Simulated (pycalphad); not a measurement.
An equivalent pycalphad script:

```python
from pycalphad import Database, equilibrium, calculate, variables as v
import numpy as np
db = Database('COST507.tdb')
comps = ['ZN', 'SN', 'VA']
phases = ['BCT_A5', 'HCP_ZN', 'LIQUID']
eq = equilibrium(db, comps, phases, {v.X('SN'): 0.955, v.T: np.arange(900, 299, -25), v.P: 101325, v.N: 1}, output=['HM', 'SM'])
```

CALPHAD calculation (pycalphad, COST 507 light-alloy database (1999)), 1 atm. The database dates from 1999; later assessments differ in places, in temperatures and in the compounds included. Phase fractions are per mole of atoms.

Results at three of the temperatures:

```
T = 900.00 K, P = 101325 Pa, N = 1 mol of atoms
G = -63423 J/mol, H = 24640 J/mol, S = 97.85 J/(mol K)  (SER reference)
chemical potentials (J/mol): Zn -69579, Sn -63133
phase             fraction      x(Zn)      x(Sn)
LIQUID              1.0000     0.0450     0.9550
```

```
T = 600.00 K, P = 101325 Pa, N = 1 mol of atoms
G = -35670 J/mol, H = 16166 J/mol, S = 86.39 J/(mol K)  (SER reference)
chemical potentials (J/mol): Zn -37234, Sn -35596
phase             fraction      x(Zn)      x(Sn)
LIQUID              1.0000     0.0450     0.9550
```

```
T = 375.00 K, P = 101325 Pa, N = 1 mol of atoms
G = -19290 J/mol, H = 2146 J/mol, S = 57.16 J/(mol K)  (SER reference)
chemical potentials (J/mol): Zn -15846, Sn -19453
phase             fraction      x(Zn)      x(Sn)
BCT_A5              0.9580     0.0031     0.9969
HCP_ZN              0.0420     1.0000   4.07e-05
```

Changes of the phase set, refined by bisection:

```
T (K)       phases above         phases below
-----  -----------------  -------------------
492.8             liquid    bct (Sn) + liquid
471.7  bct (Sn) + liquid  bct (Sn) + hcp (Zn)
```

HCP_ZN is hcp (Zn); BCT_A5 is bct (Sn).
